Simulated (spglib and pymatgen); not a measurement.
```
CELL_PARAMETERS angstrom
      7.92759     0.00000     0.00000
      0.00000     7.92759     0.00000
      0.00000     0.00000     6.33016
ATOMIC_POSITIONS crystal
  Cs 0.50000 0.00000 0.55589
  Cs 0.00000 0.50000 0.44411
  Cs 0.50000 0.50000 0.50000
  Cs 0.00000 0.00000 0.50000
  Mn 0.75000 0.25000 0.00000
  Mn 0.25000 0.25000 0.00000
  Mn 0.25000 0.75000 0.00000
  Mn 0.75000 0.75000 0.00000
  F  0.51541 0.74695 0.95239
  F  0.75305 0.01541 0.95239
  F  0.48459 0.25305 0.95239
  F  0.24695 0.98459 0.95239
  F  0.98459 0.75305 0.04761
  F  0.74695 0.48459 0.04761
  F  0.01541 0.24695 0.04761
  F  0.25305 0.51541 0.04761
  F  0.71778 0.77455 0.28534
  F  0.72545 0.21778 0.28534
  F  0.28222 0.22545 0.28534
  F  0.27455 0.78222 0.28534
  F  0.78222 0.72545 0.71466
  F  0.77455 0.28222 0.71466
  F  0.21778 0.27455 0.71466
  F  0.22545 0.71778 0.71466
```

**Question.** Give the reciprocal lattice vectors (with 2π) and the volume of the Brillouin zone.

**Answer.** rows in 1/Å:
```
0.7926  0.0000  0.0000
0.0000  0.7926  0.0000
0.0000  0.0000  0.9926
```

Zone volume 0.6235 Å⁻³.

**Question.** How many irreducible k-points remain of a Γ-centred 4×4×4 mesh, with time reversal?

**Answer.** 18 of 64.

Coordinates from mp-554411 of the Materials Project (computed, not measured). Analysis: spglib and pymatgen, 0.01 Å.
